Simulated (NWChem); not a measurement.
Isomers of C₃H₃F₃, each optimised at B3LYP/6-31G* with NWChem, gas phase unless a solvent is named. Flexible species stand in one conformer each, which need not be the lowest. Pople sets run with spherical d functions. Relative energies count from the lowest isomer at each level and are electronic, without zero-point energy, on those geometries.

A: CC(F)=C(F)F
B: C=CC(F)(F)F
C: C=C(C(F)F)F
D: F/C=C\C(F)F

```tsv
quantity	A	B	C	D
relative energy, M06-2X/def2-SVP (kcal/mol)	19.8	0.0	15.2	15.3
highest harmonic frequency (cm⁻¹), B3LYP/6-31G*	3159	…	3304	3241
SMD solvation free energy in water, B3LYP/6-31G* (kcal/mol)	2.4	…	0.8	-0.3
```

Q: Some entries are withheld; supply them.

A: 
- highest harmonic frequency (cm⁻¹), B3LYP/6-31G*, B: 3271
- SMD solvation free energy in water, B3LYP/6-31G* (kcal/mol), B: 1.5
